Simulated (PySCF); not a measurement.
Gas-phase reaction: ZrCl4 + 2 Br2 → ZrBr4 + 4 Cl

Energies from PySCF, thermal terms from the rigid-rotor harmonic-oscillator model, ideal gas at 1 bar. † marks an energy on the PBE0/def2-TZVP geometry and frequencies. MP2 and CCSD(T) freeze the core. Open shells (unrestricted): Cl (multiplicity 2, electronic degeneracy 6); the rest are closed-shell singlets. Spin-orbit splitting is ignored; it lowers the true energy and changes the entropy of Cl. B3LYP is the form with VWN-RPA correlation. Zr: scalar-relativistic def2 core potential, no spin-orbit coupling. Br: all electrons, no relativistic terms. MP2 isn't extrapolated to the basis-set limit; its ΔH°(298 K) is 534.0 kJ in def2-SVP and 619.7 kJ in def2-TZVPP. CCSD(T) isn't extrapolated to the basis-set limit. The harmonic model lacks anharmonicity and excited electronic states, which grow with temperature; levels with a mode under 35 cm⁻¹ are left out. Soft modes under 120 cm⁻¹ make the harmonic entropy rough for ZrCl4, ZrBr4.

```
level              ΔE electronic, kJ  ΔH°(298 K), kJ  ΔS°(298 K), J/K  ΔG°(800 K), kJ
-----------------  -----------------  --------------  ---------------  --------------
B3LYP/def2-TZVP†                 629             629              229             442
BLYP/def2-TZVP†                  651             651              229             464
CCSD(T)/def2-SVP†                529             529              229             342
MP2/def2-TZVPP†                  620             620              229             433
PBE0/def2-QZVP†                  660             660              229             473
LDA/def2-TZVP†                   840             839              229             653
```
ΔH° is lowest at CCSD(T)/def2-SVP† and highest at LDA/def2-TZVP†. No reference value is set beside these.
